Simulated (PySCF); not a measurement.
Isomers of C2H5B. Gas-phase values, no solvent. One relaxed conformer stands for each flexible species; it need not be the lowest. Strings in code marks are SMILES.

The T1 excitation (TDA) from two functionals at the same geometries (PBE0-D4/def2-TZVP), both in PySCF: PBE-D3(BJ)/def2-TZVP and B3LYP-D3(BJ)/def2-TZVP. B3LYP has the VWN-RPA correlation part, as in Gaussian. Excitations are Tamm–Dancoff values on a coarser integration grid. The basis has no diffuse functions, so Rydberg states are missing or too high.

```
species      B3LYP-D3(BJ)/def2-TZVP (eV)
-----------  ---------------------------
`B1CC1`                             3.51
`[H]/B=C/C`                         2.51
`BC=C`                              3.65
`B(C)=C`                            3.10
```

Task: What does PBE-D3(BJ)/def2-TZVP give for each?

Result: 
- `B1CC1`: 3.29
- `[H]/B=C/C`: 2.41
- `BC=C`: 3.61
- `B(C)=C`: 3.00
Over these rows, drawn at random from the members with no instability flagged (it was tested for open shells, ions and some series alone), PBE minus B3LYP-D3(BJ): mean -0.11 eV, from -0.22 eV to -0.03 eV.
